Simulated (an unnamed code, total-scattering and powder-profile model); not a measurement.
**Two scans of InAgSeO**

Space group I2_12_12_1 (no. 24), a = 5.3946 Å, b = 6.1418 Å, c = 10.5051 Å.

```csv
site,atom,x,y,z
4c,In,0,3/4,0.6106
4c,Ag,1/2,1/4,0.5722
4a,Se,0.2788,0,3/4
4b,O,3/4,0.0677,0
```

A made-up structure: cell and coordinates come from a PBE relaxation of a made-up starting structure.

Simulated profile: kinematic lines, pseudo-Voigt shape with a Gaussian part from the instrument and a Lorentzian part 0.9λ/(D cos θ) + 4ε tan θ from the sample; no absorption or asymmetry.

Set-up: Cu Kα1+Kα2 X-rays, λ = 1.5406 Å (Kα1); 10° to 50° in steps of 0.02°; instrument width H² = U tan²θ + V tan θ + W with U = 0.0242, V = -0.00771, W = 0.00533 deg²; strongest peak 100000 counts, Poisson noise, background 5 % of it at low angle.

Reference scan (large, strain-free, randomly oriented crystallites), peaks as picked:

```csv
2θ (°),height,FWHM (°)
16.875,1.6,0.094
21.921,7.8,0.100
27.784,100.0,0.113
29.059,8.4,0.117
29.341,4.5,0.121
33.189,5.3,0.136
33.785,14.0,0.123
34.652,1.8,0.129
37.452,9.0,0.099
40.914,15.8,0.087
41.018,7.9,0.036
44.680,21.9,0.087
44.800,11.3,0.048
45.404,10.8,0.087
45.522,5.3,0.048
46.340,3.6,0.093
46.461,1.9,0.047
47.469,0.9,0.100
48.331,8.4,0.089
48.459,4.3,0.053
```

Second sample, same set-up:

```
2θ (°)  height  FWHM (°)
16.946     1.7     0.091
21.989     7.5     0.104
27.854   100.0     0.114
29.128     8.3     0.118
29.410     4.5     0.121
33.258     5.7     0.124
33.854    14.0     0.130
34.722     1.8     0.093
37.520     9.4     0.094
40.980    16.1     0.089
41.083     8.1     0.035
44.746    22.0     0.087
44.865    11.3     0.052
45.471    10.6     0.089
45.589     5.4     0.050
46.405     3.8     0.089
47.529     1.0     0.096
48.396     8.6     0.089
48.523     4.4     0.051
```

Picked widths are read at half the prominence, so those of peaks with close neighbours or at the end of the range are artefacts.

With this source every line has a Kα2 partner of half the height 0.285° tan θ higher; where the pair is resolved both are picked and the widths read narrow. Widths of the Kα1 components of isolated lines, as a doublet fit would give them without noise (reference, second sample): 110 0.069° and 0.069°, 112 0.070° and 0.070°, 020 0.070° and 0.070°, 013 0.070° and 0.070°, 200 0.072° and 0.072°, 022 0.072° and 0.072°, 114 0.076° and 0.076°, 024 0.080° and 0.080°, 105 0.080° and 0.080°, 204 0.082° and 0.082°.

Q: Name the cause of the difference and estimate its size.

Widths and heights agree; positions don't:

| hkl | 2θ ref (°) | shift (°) | shift / cos θ |
| --- | --- | --- | --- |
| 110 | 21.921 | 0.069 | 0.070 |
| 112 | 27.784 | 0.070 | 0.072 |
| 020 | 29.059 | 0.068 | 0.071 |
| 013 | 29.341 | 0.069 | 0.071 |
| 200 | 33.189 | 0.070 | 0.073 |
| 022 | 33.785 | 0.069 | 0.073 |
| 114 | 40.914 | 0.066 | 0.071 |
| 024 | 45.404 | 0.067 | 0.073 |
| 105 | 46.340 | 0.065 | 0.071 |
| 204 | 48.331 | 0.065 | 0.072 |

A zero error is the same at all angles, a displaced sample goes as −2s cos θ/R and a changed cell grows as tan θ. Over this short range cos θ hardly changes, so a zero error and a displacement look alike.

The simulation used sample displaced by -0.15 mm (radius 240 mm).

Run time: 4.1 min on 4 threads of Arm Neoverse V1, shared host (unnamed code, cell relaxation, PBE, InAgSeO, 8 atoms, k-mesh 7×7×7, cutoff 420 eV).

[Logs are printed without paths, hosts, clocks, repeated set-up lines and the standing remarks that a program may print on its own settings, such as how far it seeks lower states.]

[A formula made up here can match a known compound.]
